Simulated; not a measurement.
Convergence test for ScCuSe₂ (C2/m, 8 atoms in the cell)

```
ScCuSe2
1.0
    6.97394    -1.90380     0.00000
    6.97394     1.90380     0.00000
   -3.00844     0.00000     5.83126
Sc Cu Se
2 2 4
Direct
  0.75724   0.75724   0.76535
  0.24276   0.24276   0.23465
  0.43911   0.43911   0.10340
  0.56089   0.56089   0.89660
  0.37024   0.37024   0.69526
  0.62976   0.62976   0.30474
  0.87306   0.87306   0.21279
  0.12694   0.12694   0.78721
```

Method of the run: HSE06 (plane waves, PAW).

The starting cell comes from a database of computed structures (which also holds hypothetical and non-ambient phases and stackings), without a prior relaxation at this level. Its lattice was rescaled by a random factor within 2.5 % of one. In the base run, with a pressure of about 7 GPa the cell is away from its equilibrium volume at this level. The program's pressure includes its estimate of the finite-basis (Pulay) stress. Another mesh or the band path of this cell gives a smaller gap, so this value is not converged in the mesh.

Held fixed: basis.ecutwfc = 420 eV; hamiltonian.xc = hse06; hamiltonian.pseudopotentials = {kind: paw}, with the files named one by one; scf.occupations.method = fixed.

ΔF is the free energy per atom less that of the last row (4 4 2).

| kpoints.mp_grid.grid | ΔF (meV/atom) | pressure (GPa) | largest force (eV/Å) | gap on the mesh (eV) | k-points | iterations |
|---|---|---|---|---|---|---|
| 1 1 1 | 1336.8 | 21.23 | 2.999 | 1.646 | 1 | 30 |
| 2 2 1 | 83.6 | 8.37 | 0.798 | 1.526 | 3 | 27 |
| 2 2 2 | 89.0 | 8.38 | 0.710 | 1.398 | 6 | 25 |
| 3 3 2 | 10.6 | 7.48 | 0.557 | 1.507 | 8 | 24 |
| 4 4 2 | 0.00 | 7.36 | 0.528 | 1.392 | 14 | 25 |

Energy within 1 meV/atom of the last row: only the last setting itself: the one before it still differs by 11 meV/atom, so the series does not show convergence to this tolerance.

Largest force within 0.01 eV/Å of the last row: only the last setting itself: the one before it still differs by 0.029 eV/Å, so the series does not show convergence to this tolerance.

Gaps are taken between levels on the mesh.

Keys are those of the program.
